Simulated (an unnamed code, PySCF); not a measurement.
Gas-phase reaction (SMILES): CCCS -> [CH2]C + [CH2]S; the C-C bond at the site shown breaks (other sites are not compared here).

Structures are relaxed separately at B3LYP-D3(BJ)/def2-TZVP in the unnamed code, one conformer each, not searched for the lowest. Valence correlation only, unless marked. UHF or UKS for open shells. Spin-orbit coupling is left out. No relativistic terms. CBS(X,Y): correlation extrapolated as X^-3; Hartree-Fock from the larger set. [CCSD(T)-MP2]/basis is that difference in the basis named. Thermal terms are rigid-rotor harmonic-oscillator values from B3LYP-D3(BJ) frequencies (PySCF) at 298.15 K and 1 atm. 1 Eh = 627.5095 kcal/mol. Electronic entropy comes from spin alone.

| species | E, RI-MP2/CBS(aug-cc-pV(T+d)Z,aug-cc-pV(Q+d)Z)+[CCSD(T)-MP2]/aug-cc-pV(T+d)Z (unnamed code) (Eh) | E, PBE0-D4/def2-TZVPD (unnamed code + dftd4) (Eh) | H - E (Eh) | G - E (Eh) |
|---|---|---|---|---|
| CCCS | -516.74817 | -517.10192 | 0.11001 | 0.07405 |
| [CH2]C | -79.04414 | -79.08450 | 0.06403 | 0.03493 |
| [CH2]S | -437.56147 | -437.88124 | 0.03632 | 0.00604 |

Q: Work out ΔE and ΔH, ΔG, ΔS and the equilibrium constant at 298.15 K at the first level, then ΔH at the second.

A: 
1. ΔE = [(-79.04414) + (-437.56147)] - [(-516.74817)] = 0.14256 Eh = 89.5 kcal/mol at RI-MP2/CBS(aug-cc-pV(T+d)Z,aug-cc-pV(Q+d)Z)+[CCSD(T)-MP2]/aug-cc-pV(T+d)Z.
2. The terms H - E add up to -0.00966 Eh, so ΔH = (0.14256 + (-0.00966))×627.5095 = 83.4 kcal/mol.
3. The terms G - E add up to -0.03308 Eh, so ΔG = 68.7 kcal/mol, and ΔS = (-0.00966 - (-0.03308))×627509.5/298.15 = 49.3 cal/(mol K).
4. log10 K = -ΔG/(RT ln 10) = -50.4, with RT ln 10 = 1.3642 kcal/mol.
5. With ΔH and ΔS taken as constant, ΔG changes sign near ΔH/ΔS = 1690 K, a rough figure that leaves out heat capacities.
6. At PBE0-D4/def2-TZVPD the same steps give ΔE = 85.5 and ΔH = 79.4 kcal/mol, a shift of -4.0 from the first level.
7. These values are not checked against measurement here, since the tables used lack a sound gas-phase enthalpy of formation for at least one species.
